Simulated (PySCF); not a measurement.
C2H7BeN. Atoms are numbered in the order given.

```xyz
11

Be     0.0000     0.0000    -1.7394
H      0.0000     0.0000    -3.0678
N      0.0000     0.0000    -0.2308
C      1.2086     0.0000     0.5714
C     -1.2086     0.0000     0.5714
H      1.2667     0.8912     1.2285
H      1.2667    -0.8912     1.2285
H      2.1085     0.0000    -0.0652
H     -1.2667    -0.8912     1.2285
H     -1.2667     0.8912     1.2285
H     -2.1085     0.0000    -0.0652
```
Charge 0, spin multiplicity 1.

Geometry: B3LYP-D3(BJ)/def2-SVP.

Method: B3LYP-D3(BJ)/def2-SVP in PySCF.

Frequencies are harmonic and unscaled.

| mode | ν (cm⁻¹) | IR (km/mol) | Raman (Å⁴/amu) | depolarisation | moving atoms (share of kinetic energy) |
|---|---|---|---|---|---|
| 1 | 193 | 5.0 | 0.9 | 0.75 | H 44 %, C 23 %, Be 21 %, N 13 % |
| 2 | 205 | 0.1 | 0.1 | 0.75 | H 74 %, N 18 % |
| 3 | 239 | 0.0 | 0.3 | 0.75 | H 97 % |
| 4 | 296 | 2.0 | 0.0 | – | H 58 %, N 36 % |
| 5 | 383 | 0.0 | 1.8 | 0.71 | H 41 %, C 37 %, N 12 %, Be 10 % |
| 6 | 585 | 101.0 | 7.7 | 0.75 | H 65 %, Be 29 % |
| 7 | 611 | 150.9 | 0.0 | – | H 58 %, Be 37 % |
| 8 | 827 | 0.0 | 13.2 | 0.08 | C 47 %, Be 34 %, H 18 % |
| 9 | 1076 | 74.2 | 18.4 | 0.35 | H 50 %, C 24 %, Be 15 %, N 10 % |
| 10 | 1086 | 4.2 | 1.8 | 0.75 | H 71 %, C 26 % |
| 11 | 1104 | 0.0 | 2.3 | 0.75 | H 81 %, C 19 % |
| 12 | 1167 | 1.5 | 0.0 | – | H 68 %, C 20 %, N 12 % |
| 13 | 1208 | 85.2 | 0.3 | 0.75 | N 56 %, C 31 %, H 12 % |
| 14 | 1356 | 74.4 | 38.2 | 0.24 | N 43 %, H 31 %, C 18 %, Be 8 % |
| 15 | 1434 | 5.9 | 17.9 | 0.75 | H 87 %, C 13 % |
| 16 | 1448 | 0.0 | 40.3 | 0.75 | H 97 % |
| 17 | 1456 | 9.0 | 0.0 | – | H 97 % |
| 18 | 1462 | 14.1 | 9.1 | 0.75 | H 83 %, C 17 % |
| 19 | 1481 | 14.2 | 2.6 | 0.75 | H 96 % |
| 20 | 1506 | 7.2 | 22.3 | 0.74 | H 91 % |
| 21 | 2201 | 191.2 | 66.4 | 0.09 | H 85 %, Be 15 % |
| 22 | 2957 | 61.7 | 21.6 | 0.75 | H 97 % |
| 23 | 2963 | 112.5 | 301.7 | 0.01 | H 97 % |
| 24 | 3005 | 106.5 | 240.4 | 0.75 | H 91 %, C 9 % |
| 25 | 3013 | 0.0 | 25.9 | 0.75 | H 90 %, C 10 % |
| 26 | 3086 | 23.7 | 54.1 | 0.75 | H 91 %, C 9 % |
| 27 | 3086 | 32.9 | 86.9 | 0.60 | H 91 %, C 9 % |
